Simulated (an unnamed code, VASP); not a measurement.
# SnTeS: VASP beside the unnamed code

Aim: how closely do two programs agree when they are given the same cell, functional and k mesh? Of the first pair: The structure shown is the start of the unnamed-code relaxation below; VASP solves that cell, so the two are compared at the walk's first step.

Method: plane waves, with VASP 6.6.1 beside it; revPBE, in the unnamed code.

### Step 1. Starting point

The cell holds 3 atoms: 1 Te, 1 Sn and 1 S. Cell: a = 3.928 Å, b = 3.928 Å, c = 30.141 Å, α = 90.0°, β = 90.0°, γ = 120.0°. Vacuum lies along c. The height across the vacuum is the one that the program set for its solve, not the one typed.

### Step 2. The unnamed code: relaxation, revPBE

The unnamed code runs on its default PAW (the set named soft_2) files.

The two programs are compared at the cell with which this relaxation starts, whose forces are those of its first step.

input.yaml

```yaml
crystal:
  lattice:
    - [3.9275523932, 2.9e-09, 0.0]
    - [-1.9637761991, 3.4013601458, 0.0]
    - [0.0, 0.0, 19.0352208]
  atoms:
    - { symbol: Te, position: [0.0, 0.0, 0.5832747] }
    - { symbol: Sn, position: [0.3333333333, 0.6666666667, 0.49599507] }
    - { symbol: S, position: [0.6666666667, 0.3333333333, 0.4167253] }
  periodic: [true, true, false]
kpoints:
  mp_grid: { grid: [7, 7, 1] }
scf:
  occupations: { method: fermi_dirac, width: 0.05 }
hamiltonian:
  xc: revpbe
output:
  forces: true
  stress: true
relax:
  f_tol: 0.02
  max_steps: 50
  cell: {}
```

On the command line:

```sh
dft run input.yaml --threads 1 --pin off --max-ram 4096MiB --backend cpu --events-out ev --progress --plain --runs-dir out
```

Numbers of over 12 decimals in the logs are rounded to 6 here.

Log:

```text
Warning: crystal.periodic: the lattice vector that does not repeat stood 0.000° off the slab's normal, 19.035 Å along it as the deck builds it. The run solves the slab on a vector along the normal, 30.141 Å long, with every atom where it was (on the deck's vector they left 15.86 Å outside them, and the widest stretch free of ions among them is 1.66 Å). A fractional position that the run reports is one of the run's ce [...]
crystal.periodic: the lattice vector that does not repeat stood 0.000° off the slab's normal, 19.035 Å along it as the deck builds it. The run solves the slab on a vector along the normal, 30.141 Å long, with every atom where it was (on the deck's vector they left 15.86 Å outside them, and the widest stretch free of ions among them is 1.66 Å). A fractional position that the run reports is one of the run's cell, which [...]
Engine: dft, aarch64-unknown-linux-gnu
Pseudopotentials: kind: paw
Pseudopotential: Te, paw, valence charge 16, recommended cutoff 420 eV (normal), Te.paw
Pseudopotential: Sn, paw, valence charge 14, recommended cutoff 420 eV (normal), Sn.paw
Pseudopotential: S, paw, valence charge 6, recommended cutoff 420 eV (normal), S.paw
Functional definition: revPBE
  parameter kappa = 1.245
  parameter beta = 0.066725
  exchange = pbe_x(kappa = kappa, mu = beta*pi^2/3)
  correlation = pbe_c(beta = beta)
Crystal: 3 atoms, lattice volume = 402.649 Å³
Basis set: ecut = 420 eV, 7949 PW (Γ), exchange–correlation on 54×54×432 points (8 copies of the dense FFT grid, shifted against one another)
Bands: 22, of which v1, the nominal top of the filled ones, is band 18 counted from 1 (17 counted from 0)
Symmetry: 6 space group operations
Space group: P3m1 (ITA 156), of the structure as read, at distance tolerance 7.4e-5 Å
k-points: 8 of 49 (time reversal used)
Non-local potential: Te, projectors of the file, l = 0: 2, l = 1: 2, l = 2: 2, l = 3: 2
Non-local potential: Sn, projectors of the file, l = 0: 2, l = 1: 2, l = 2: 2, l = 3: 2
Non-local potential: S, projectors of the file, l = 0: 2, l = 1: 2, l = 2: 2
PAW form: soft (Blöchl's): semilocal exchange-correlation on the pseudo side does not see the compensation charge
PAW frozen core: Te, regenerated for the run's functional, and the local potential with it (the file was generated under x = pbe(κ = 0.804, μ = 0.219515), c = pbe(β = 0.066725))
PAW frozen core: Sn, regenerated for the run's functional, and the local potential with it (the file was generated under x = pbe(κ = 0.804, μ = 0.219515), c = pbe(β = 0.066725))
PAW frozen core: S, regenerated for the run's functional, and the local potential with it (the file was generated under x = pbe(κ = 0.804, μ = 0.219515), c = pbe(β = 0.066725))
PAW one-centre angular grid: Te, 590 points (default); XC on 64 Gauss nodes
[...]
Basis set: ecut = 420 eV, 7925 PW (Γ), exchange–correlation on 54×54×432 points (8 copies of the dense FFT grid, shifted against one another)
iter 1 solved again at ethr=2.57e-6 eV; its pass at ethr=3.10e-3 eV (dr2=9.25e-4 eV) is discarded
SCF iter   1: F=—  HF=-13921.669254 eV  |F-HF|=—  |Δ(HF+E_count)|=         —  Δρ=4.76e-4  dr2=9.73e-4  ethr=2.57e-6  ⟨swp⟩=3.0  Hψ=1431  notcnv=0
preconditioner: auto → LDOS  [metal: Δε(μ)=0.126 eV  Ē_g=8.496 eV  σ=0.050 eV  W_gap=0.48  n_scr=16 (ndim 8)  ℏωp=7.4 eV  f_vac=0.758  D(μ)=1.65/eV (n_scr^D=8)  β→1.0]
SCF iter   2: F=—  HF=-13921.669168 eV  |F-HF|=—  |Δ(HF+E_count)|=   8.57e-5  Δρ=1.90e-4  dr2=1.90e-4  ethr=2.57e-6  ⟨swp⟩=2.1  Hψ=290  notcnv=0
SCF iter   3: F=—  HF=-13921.669141 eV  |F-HF|=—  |Δ(HF+E_count)|=   2.77e-5  Δρ=8.40e-5  dr2=4.87e-5  ethr=5.29e-7  ⟨swp⟩=3.0  Hψ=347  notcnv=0
SCF iter   4: F=—  HF=-13921.669129 eV  |F-HF|=—  |Δ(HF+E_count)|=   1.11e-5  Δρ=2.01e-5  dr2=2.27e-6  ethr=1.35e-7  ⟨swp⟩=2.4  Hψ=301  notcnv=0
SCF iter   5: F=—  HF=-13921.669130 eV  |F-HF|=—  |Δ(HF+E_count)|=   8.02e-7  Δρ=7.74e-6  dr2=5.30e-7  ethr=6.31e-9  ⟨swp⟩=3.9  Hψ=444  notcnv=0
SCF iter   6: F=-13921.669131 eV  HF=-13921.669131 eV  |F-HF|=2.75e-8  |Δ(HF+E_count)|=   2.73e-7  Δρ=2.83e-6  dr2=4.98e-8  ethr=8.33e-10  ⟨swp⟩=6.4  Hψ=715  notcnv=0
SCF 4 converged in 6 iterations: F = -13921.669131 eV  dr2 = 4.98e-8
relax step   4: F+E_penalty+E_count = -13921.66913058 eV  Δ(F+E_penalty+E_count) = -4.166e-3 eV  max|allowed force component| = 4.463e-2 eV/Å  Δτ_max = 0.0278 Å  P = -0.172 N/m  Ω = 401.234 Å³  energy of the carried Pulay correction = +6.670e-5 eV  fix = [c, alpha, beta]  reactions: c -0.000 N/m  (6 SCF iters, dr2 threshold 3.00e-7 eV, accepted)
[...]
relax step   5: F+E_penalty+E_count = -13921.66996450 eV  Δ(F+E_penalty+E_count) = -8.339e-4 eV  max|allowed force component| = 2.720e-2 eV/Å  Δτ_max = 0.0079 Å  P = -0.076 N/m  Ω = 399.352 Å³  energy of the carried Pulay correction = +1.558e-4 eV  fix = [c, alpha, beta]  reactions: c -0.000 N/m  (5 SCF iters, dr2 threshold 1.25e-7 eV, accepted)
[...]
relax step   6: F+E_penalty+E_count = -13921.67015624 eV  Δ(F+E_penalty+E_count) = -1.917e-4 eV  max|allowed force component| = 7.665e-3 eV/Å  Δτ_max = 0.0046 Å  P = +0.005 N/m  Ω = 398.108 Å³  energy of the carried Pulay correction = +2.149e-4 eV  fix = [c, alpha, beta]  reactions: c +0.000 N/m  (5 SCF iters, dr2 threshold 4.62e-8 eV, accepted)
[...]
relax step   7: F+E_penalty+E_count = -13921.66995047 eV  Δ(F+E_penalty+E_count) = +2.058e-4 eV  max|allowed force component| = 7.683e-3 eV/Å  Δτ_max = 0.0000 Å  P = +0.003 N/m  Ω = 398.108 Å³  fix = [c, alpha, beta]  reactions: c +0.000 N/m  stress off target by 3.21e-3 N/m on what of the cell is left free  SCF on the basis re-selected at this cell (its energy is not comparable with the rows above)  (6 SCF iters)
basis re-selected at this cell: Δ(F+E_penalty+E_count) = +2.058e-4 eV, ΔP = -0.002 N/m vs the last step (what re-selecting the basis moved, of the pressure what is left beyond the Pulay correction that the steps carried, after the strain that the cell walked since its last selection, with what the two solves' SCF thresholds leave and, on support functions, any second-order correction that the steps lacked; it is no m [...]
SCF converged after 6 iterations
Free energy (F): -13921.669950 eV
Harris-Foulkes:  -13921.669950 eV  (|F-HF|=6.17e-10)
Internal energy: -13921.659344 eV  (E = F + TS)
E sigma→0 (E₀):  -13921.664647 eV
Entropy (-TS):   -0.010606 eV (-3.535 meV/atom)
Fermi energy:    -5.139784 eV
--- Per-component energies (eV) ---
  E_band       = -853.011792
  E_kinetic    = 470.834124
  E_local      = -55170.145618  (includes V_loc(G=0)·N_el)
  E_nonlocal   = -314.450313
  E_hartree    = 27594.581661
  E_xc         = -602.092461
  E_vxc        = -283.682337  (∫ρ·V_xc dr)
  E_paw        = -9416.675138  (= ΣΔE_a)
  E_vpaw       = -744.730900  (= ΣTr[D̂ρ^β])
  E_aug_tail   = -0.000193  (compensation charges beyond the density's cutoff)
  E_ewald      = 23516.324911
  E_core_change = -0.036318  (= ΣΔE_core)
  E_smearing   = -0.010606  (= −TS)
  E_closure    = -0.000000  (closes the sum)
  Σ components = -13921.669950   (vs F -13921.669950, Δ=0.00e0)
--- Forces (eV/Å), atoms counted from 1 ---
  atom   1  Te     0.00000000    -0.00000000    -0.00538076
  atom   2  Sn     0.00000000    -0.00000000     0.00768348
  atom   3  S      0.00000000    -0.00000000    -0.00230225
  max |Σ_I F_I| component: 4.76e-7 eV/Å
--- 2D stress c σ (N/m, compression-positive) ---
        0.003213       0.000000       0.000000
        0.000000       0.003213      -0.000000
        0.000000      -0.000000       0.000000
  P = ½ c Tr σ = 0.0032 N/m
--- Relaxed structure (6 steps of the walk, 6 accepted, 1 SCFs on fresh bases) ---
  F+E_penalty+E_count = -13921.66995047 eV   max|allowed force component| = 7.683e-3 eV/Å   (the final SCF, on the basis selected at the relaxed cell)
  cell:  # Å, volume = 398.1080 Å³
    - [3.905343, 2.8770139556683397e-9, 0]
    - [-1.952671, 3.382126, 0]
    - [0, 0, 30.140609]
  atoms:
    - { symbol: Te, position: [3.721717652863903e-18, 0, 0.373684] }
    - { symbol: Sn, position: [0.333333, 0.666667, 0.309129] }
    - { symbol: S, position: [0.666667, 0.333333, 0.261979] }
```

It took 43 s on 1 thread of Arm Neoverse V2, shared host; peak memory 0.5 GiB.

### Step 3. VASP: single point, revPBE, start cell, pair 1

The same cell, functional, mesh and smearing now go to VASP, with its own data sets.

Lines of VASP's logs that name or quote its potential files are left out.

INCAR

```
SYSTEM = SnTeS
PREC = Accurate
ENCUT = 400
EDIFF = 1E-06
NELM = 120
ISMEAR = -1
SIGMA = 0.05
LREAL = .FALSE.
ALGO = Normal
GGA = RE
NBANDS = 19
LORBIT = 11
LWAVE = .FALSE.
LCHARG = .FALSE.
ISIF = 2
LDIPOL = .TRUE.
IDIPOL = 3
DIPOL = 0.5 0.5 0.315
LVHAR = .TRUE.
LASPH = .TRUE.
GGA_COMPAT = .FALSE.
NELMDL = -8
```

POSCAR

```
SnTeS
1.0
    3.9275520000      0.0000000000      0.0000000000
   -1.9637760000      3.4013600000      0.0000000000
    0.0000000000      0.0000000000     30.1406090000
Te Sn S
1 1 1
Direct
    0.0000000000      0.0000000000      0.3683655828
    0.3333333333      0.6666666667      0.3132443674
    0.6666666667      0.3333333333      0.2631817426
```

KPOINTS

```
Automatic mesh
0
Gamma
7 7 1
0 0 0
```

Potentials, in the order of the species: Te, Sn_d and S (PBE family, release 64).

On the command line:

```sh
mpirun -np 1 vasp_std
```

Log:

```text
[banner, memory and clock lines left out]
running    1 mpi-ranks, on    1 nodes
 distrk:  each k-point on    1 cores,    1 groups
 distr:  one band on    1 cores,    1 groups

 POSCAR found type information on POSCAR TeSnS
 POSCAR found :  3 types and       3 ions
|                                                                             |
|               ----> ADVICE to this user running VASP <----                  |
|                                                                             |
|     You enforced a specific xc type in the INCAR file but a different       |
|     [... a line on the potential file left out ...]
|     I HOPE YOU KNOW WHAT YOU ARE DOING!                                     |
|                                                                             |

 LDA part: xc-table for (Slater+PW92), standard interpolation
 POSCAR, INCAR and KPOINTS ok, starting setup
 FFT: planning ... GRIDC
 FFT: planning ... GRID_SOFT
 FFT: planning ... GRID
 WAVECAR not read
 entering main loop
       N       E                     dE             d eps       ncg     rms          rms(c)
DAV:   1     0.160389042954E+03    0.16039E+03   -0.92894E+03   376   0.833E+02
DAV:   2     0.679063071461E+01   -0.15360E+03   -0.15082E+03   420   0.205E+02
DAV:   3    -0.103240158937E+02   -0.17115E+02   -0.17052E+02   359   0.784E+01
DAV:   4    -0.109959139277E+02   -0.67190E+00   -0.67062E+00   493   0.188E+01
DAV:   5    -0.110054975048E+02   -0.95836E-02   -0.95832E-02   427   0.200E+00
DAV:   6    -0.110056238433E+02   -0.12634E-03   -0.12634E-03   466   0.216E-01
DAV:   7    -0.110056283652E+02   -0.45219E-05   -0.45216E-05   444   0.357E-02
DAV:   8    -0.110056284393E+02   -0.74076E-07   -0.73824E-07   386   0.486E-03    0.783E+00
DAV:   9    -0.105790334931E+02    0.42659E+00   -0.24314E+00   392   0.944E+00    0.523E+00
DAV:  10    -0.105865332156E+02   -0.74997E-02   -0.70230E-01   358   0.438E+00    0.219E+00
DAV:  11    -0.105841177119E+02    0.24155E-02   -0.13524E-01   372   0.184E+00    0.610E-01
DAV:  12    -0.105817455428E+02    0.23722E-02   -0.99559E-03   453   0.721E-01    0.426E-01
DAV:  13    -0.105815813951E+02    0.16415E-03   -0.58093E-03   382   0.423E-01    0.201E-01
DAV:  14    -0.105814676431E+02    0.11375E-03   -0.12766E-03   423   0.254E-01    0.127E-01
[...]
DAV:  20    -0.105815203576E+02   -0.30875E-04   -0.10763E-06   295   0.466E-03    0.316E-03
DAV:  21    -0.105815451807E+02   -0.24823E-04   -0.19255E-06   285   0.430E-03    0.239E-03
DAV:  22    -0.105815570858E+02   -0.11905E-04   -0.43937E-07   334   0.263E-03    0.748E-04
DAV:  23    -0.105815613960E+02   -0.43102E-05   -0.10366E-07   329   0.132E-03    0.103E-03
DAV:  24    -0.105815652705E+02   -0.38745E-05   -0.30925E-08   317   0.642E-04    0.441E-04
DAV:  25    -0.105815672702E+02   -0.19997E-05   -0.29249E-08   320   0.513E-04    0.388E-04
DAV:  26    -0.105815684900E+02   -0.12198E-05   -0.10279E-08   313   0.370E-04    0.159E-04
DAV:  27    -0.105815688326E+02   -0.34262E-06   -0.80964E-09   312   0.311E-04
   1 F= -.10581569E+02 E0= -.10580984E+02  d E =-.116889E-02
```

[end of part 1 of 2]

[Lines on the potential files, build, host, timing and source positions are cut from VASP's logs without a mark.]

[Logs are printed without paths, hosts, clocks, repeated set-up lines and the standing remarks that a program may print on its own settings, such as how far it seeks lower states.]

[Hosts, paths, dates, database ids (printed as entryN), source tags and the programs' standing remarks are cut or masked in the printed files.]

[VASP runs that did not converge can be left out without a line of their own.]
